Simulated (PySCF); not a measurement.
Gas-phase reaction: 2 InH2Cl + H2 ⇌ 2 InH3 + 2 Cl

Method: PySCF energies plus ideal-gas RRHO corrections (1 bar). † marks an energy on the PBE0/def2-TZVP geometry and frequencies; other levels use their own. MP2 and CCSD(T) freeze the core. Open shells (unrestricted): Cl (multiplicity 2, electronic degeneracy 6); the rest are closed-shell singlets. Spin-orbit splitting is ignored; it lowers the true energy and changes the entropy of Cl. In: scalar-relativistic def2 core potential, no spin-orbit coupling. InH2Cl, InH3: computed as isolated molecules; such fragments, hydroxides, amides, oligomers or adducts are transient or little studied in the gas. MP2 isn't extrapolated to the basis-set limit; its ΔH°(298 K) is 626.1 kJ in def2-SVP and 678.8 kJ in def2-TZVPP. CCSD(T) isn't extrapolated to the basis-set limit; its ΔH°(298 K) is 594.8 kJ in def2-SVP and 635.4 kJ in def2-TZVPP. The harmonic model lacks anharmonicity and excited electronic states, which grow with temperature; levels with a mode under 35 cm⁻¹ are left out.

```json
[
 {"level": "BLYP/def2-TZVP†", "ΔE electronic, kJ": "640", "ΔH°(298 K), kJ": "635", "ΔS°(298 K), J/K": "112", "ΔG°(600 K), kJ": "568"},
 {"level": "CCSD(T)/def2-TZVPP†", "ΔE electronic, kJ": "641", "ΔH°(298 K), kJ": "635", "ΔS°(298 K), J/K": "112", "ΔG°(600 K), kJ": "569"},
 {"level": "MP2/def2-TZVPP†", "ΔE electronic, kJ": "685", "ΔH°(298 K), kJ": "679", "ΔS°(298 K), J/K": "112", "ΔG°(600 K), kJ": "612"},
 {"level": "PBE/def2-TZVP†", "ΔE electronic, kJ": "674", "ΔH°(298 K), kJ": "668", "ΔS°(298 K), J/K": "112", "ΔG°(600 K), kJ": "602"},
 {"level": "PBE0/def2-QZVP†", "ΔE electronic, kJ": "660", "ΔH°(298 K), kJ": "655", "ΔS°(298 K), J/K": "112", "ΔG°(600 K), kJ": "588"},
 {"level": "PBE0/def2-TZVP", "ΔE electronic, kJ": "660", "ΔH°(298 K), kJ": "654", "ΔS°(298 K), J/K": "112", "ΔG°(600 K), kJ": "588"},
 {"level": "LDA/def2-TZVP†", "ΔE electronic, kJ": "739", "ΔH°(298 K), kJ": "733", "ΔS°(298 K), J/K": "112", "ΔG°(600 K), kJ": "667"},
 {"level": "ωB97M-V/def2-TZVP†", "ΔE electronic, kJ": "665", "ΔH°(298 K), kJ": "660", "ΔS°(298 K), J/K": "112", "ΔG°(600 K), kJ": "593"},
 {"level": "ωB97X-V/def2-TZVP†", "ΔE electronic, kJ": "661", "ΔH°(298 K), kJ": "655", "ΔS°(298 K), J/K": "112", "ΔG°(600 K), kJ": "588"}
]
```
ΔH° is lowest at BLYP/def2-TZVP† and highest at LDA/def2-TZVP†. No reference value is set beside these.
